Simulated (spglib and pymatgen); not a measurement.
YbHgPb in P6₃/mmc

```cif
data_Hg2Pb2Yb2
_chemical_formula_sum 'Yb2 Hg2 Pb2'
_space_group_name_H-M_alt 'P63/mmc'
_space_group_IT_number 194
_space_group_name_Hall '-P 6c 2c'
_cell_length_a 5.12482
_cell_length_b 5.12482
_cell_length_c 7.38209
_cell_angle_alpha 90.000
_cell_angle_beta 90.000
_cell_angle_gamma 120.000
loop_
_atom_site_label
_atom_site_type_symbol
_atom_site_symmetry_multiplicity
_atom_site_Wyckoff_symbol
_atom_site_fract_x
_atom_site_fract_y
_atom_site_fract_z
_atom_site_occupancy
Yb1 Yb 2 a 0.00000 0.00000 0.00000 1
Hg1 Hg 2 c 0.33333 0.66667 0.25000 1
Pb1 Pb 2 d 0.66667 0.33333 0.25000 1
```

Question: Decompose the zone-centre vibrations into irreducible representations and say which are IR or Raman active.

Answer: Point group 6/mmm, 6 atoms in the primitive cell, 18 modes. Γ = 2B1g + 2E2g + 3A2u + B2u + 3E1u + E2u. Acoustic: A2u + E1u. IR active: 2A2u + 2E1u. Raman active: 2E2g. Silent: 2B1g + B2u + E2u. (Labels as in phonopy's character tables, standard setting.)

The structure is the DFT-relaxed one (GGA, GGA+U or r2SCAN) of Materials Project entry mp-571493. Worked out with spglib and pymatgen to 0.01 Å.
